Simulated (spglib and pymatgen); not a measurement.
```yaml
crystal:
  lattice:
    - [0.00000, 5.24356, 5.24356]
    - [5.24356, 0.00000, 5.24356]
    - [5.24356, 5.24356, 0.00000]
  atoms:
    - { symbol: Ni, position: [0.16378, 0.50000, 0.50000] }
    - { symbol: Ni, position: [0.83622, 0.50000, 0.50000] }
    - { symbol: Ni, position: [0.16378, 0.50000, 0.83622] }
    - { symbol: Ni, position: [0.83622, 0.50000, 0.16378] }
    - { symbol: Ni, position: [0.50000, 0.16378, 0.83622] }
    - { symbol: Ni, position: [0.50000, 0.83622, 0.16378] }
    - { symbol: Ni, position: [0.50000, 0.16378, 0.50000] }
    - { symbol: Ni, position: [0.50000, 0.83622, 0.50000] }
    - { symbol: Ni, position: [0.83622, 0.16378, 0.50000] }
    - { symbol: Ni, position: [0.16378, 0.83622, 0.50000] }
    - { symbol: Ni, position: [0.50000, 0.50000, 0.16378] }
    - { symbol: Ni, position: [0.50000, 0.50000, 0.83622] }
    - { symbol: Ni, position: [0.65584, 0.11472, 0.11472] }
    - { symbol: Ni, position: [0.34416, 0.88528, 0.88528] }
    - { symbol: Ni, position: [0.88528, 0.88528, 0.34416] }
    - { symbol: Ni, position: [0.11472, 0.11472, 0.65584] }
    - { symbol: Ni, position: [0.11472, 0.65584, 0.11472] }
    - { symbol: Ni, position: [0.88528, 0.34416, 0.88528] }
    - { symbol: Ni, position: [0.88528, 0.88528, 0.88528] }
    - { symbol: Ni, position: [0.11472, 0.11472, 0.11472] }
    - { symbol: Ni, position: [0.50000, 0.50000, 0.50000] }
    - { symbol: Sn, position: [0.25000, 0.25000, 0.25000] }
    - { symbol: Sn, position: [0.75000, 0.75000, 0.75000] }
    - { symbol: B, position: [0.22764, 0.22764, 0.77236] }
    - { symbol: B, position: [0.77236, 0.77236, 0.22764] }
    - { symbol: B, position: [0.77236, 0.22764, 0.22764] }
    - { symbol: B, position: [0.22764, 0.77236, 0.77236] }
    - { symbol: B, position: [0.22764, 0.77236, 0.22764] }
    - { symbol: B, position: [0.77236, 0.22764, 0.77236] }
```

**Question.** Convert this structure to an XYZ file.

**Answer.** 
```xyz
29
Lattice="0.0000 5.2436 5.2436 5.2436 0.0000 5.2436 5.2436 5.2436 0.0000" Properties=species:S:1:pos:R:3 pbc="T T T"
Ni     5.2436     3.4806     3.4806
Ni     5.2436     7.0065     7.0065
Ni     7.0065     5.2436     3.4806
Ni     3.4806     5.2436     7.0065
Ni     5.2436     7.0065     3.4806
Ni     5.2436     3.4806     7.0065
Ni     3.4806     5.2436     3.4806
Ni     7.0065     5.2436     7.0065
Ni     3.4806     7.0065     5.2436
Ni     7.0065     3.4806     5.2436
Ni     3.4806     3.4806     5.2436
Ni     7.0065     7.0065     5.2436
Ni     1.2031     4.0405     4.0405
Ni     9.2840     6.4466     6.4466
Ni     6.4466     6.4466     9.2840
Ni     4.0405     4.0405     1.2031
Ni     4.0405     1.2031     4.0405
Ni     6.4466     9.2840     6.4466
Ni     9.2840     9.2840     9.2840
Ni     1.2031     1.2031     1.2031
Ni     5.2436     5.2436     5.2436
Sn     2.6218     2.6218     2.6218
Sn     7.8653     7.8653     7.8653
B      5.2436     5.2436     2.3873
B      5.2436     5.2436     8.0998
B      2.3873     5.2436     5.2436
B      8.0998     5.2436     5.2436
B      5.2436     2.3873     5.2436
B      5.2436     8.0998     5.2436
```

Structure: Materials Project mp-21573, relaxed with DFT. By spglib and pymatgen, symprec 0.01 Å.
